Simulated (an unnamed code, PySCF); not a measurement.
Breaking a bond: Be₂, singlet.

RKS-B3LYP/LANL2DZ = PySCF 2.14.0 with restricted B3LYP/LANL2DZ; NEVPT4(SD) = unnamed code with FIC NEVPT4(SD) on CASSCF(4,8)/aug-cc-pVDZ, frozen core; FCI = full CI/aug-cc-pVDZ, frozen core (unnamed code).

Energies relative to the lowest point of each curve near equilibrium, in eV:

```tsv
R / Å	RKS-B3LYP/LANL2DZ	NEVPT4(SD)
2.12	0.215	0.183
2.37	0.024	0.020
2.42	0.011	0.010
2.52	0.000	0.001
2.59	0.000	0.000
2.75	0.014	0.004
3.09	0.062	0.012
3.42	0.097	0.009
3.76	0.118	0.003
5.10	0.141	0.004
6.84	0.139	0.011
7.39	0.138	0.012
```

Question: Predict the corresponding FCI column.

Answer: 2.12: 0.186; 2.37: 0.021; 2.42: 0.011; 2.52: 0.001; 2.59: 0.000; 2.75: 0.006; 3.09: 0.019; 3.42: 0.021; 3.76: 0.019; 5.10: 0.026; 6.84: 0.034; 7.39: 0.035 (eV).

Also computed but left out beside FCI, since their determinant holds another spin at the minimum (<S²> over 0.7 above the pure value): UHF, UMP2, UCCSDT, UCCSDT(Q), UMP2/3-21G.
